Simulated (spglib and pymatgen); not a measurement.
Film: ZrRh, Pnma (No. 62), a = 6.1594 Å, b = 4.4704 Å, c = 5.2659 Å, α = β = γ = 90.00°.

Substrate: Si, Fd-3m, origin choice 1 (No. 227), a = b = c = 5.4437 Å, α = β = γ = 90.00°; face (001).

**Question.** How well do low-index faces of ZrRh match Si (001)? Give a small common cell within about 3 % in length and 1 % in angle.

**Answer.** One answer among several that fit: lattice matching after Zur and McGill, cells up to 250 Å², about 3 % in length and 1 % in angle, strain as put on the film; geometry alone, chemistry at the interface ignored.

```json
[
 {"film face": "(100)", "film meshes": "none", "substrate meshes": "–", "area (Å²)": "–", "side 1 (Å)": "–", "side 2 (Å)": "–", "angle (°)": "–", "strain 1 (%)": "–", "strain 2 (%)": "–"},
 {"film face": "(010)", "film meshes": "none", "substrate meshes": "–", "area (Å²)": "–", "side 1 (Å)": "–", "side 2 (Å)": "–", "angle (°)": "–", "strain 1 (%)": "–", "strain 2 (%)": "–"},
 {"film face": "(001)", "film meshes": "8", "substrate meshes": "15", "area (Å²)": "222.3", "side 1 (Å)": "12.17", "side 2 (Å)": "19.25", "angle (°)": "71.6", "strain 1 (%)": "-1.2", "strain 2 (%)": "+1.8"},
 {"film face": "(110)", "film meshes": "3", "substrate meshes": "8", "area (Å²)": "118.5", "side 1 (Å)": "7.70", "side 2 (Å)": "15.40", "angle (°)": "90.0", "strain 1 (%)": "+1.2", "strain 2 (%)": "-2.5"}
]
```

Si: The structure is the DFT-relaxed one (GGA, GGA+U or r2SCAN) of Materials Project entry mp-149.

The structure is the DFT-relaxed one (GGA, GGA+U or r2SCAN) of Materials Project entry mp-669917. Analysis: spglib and pymatgen, 0.01 Å.
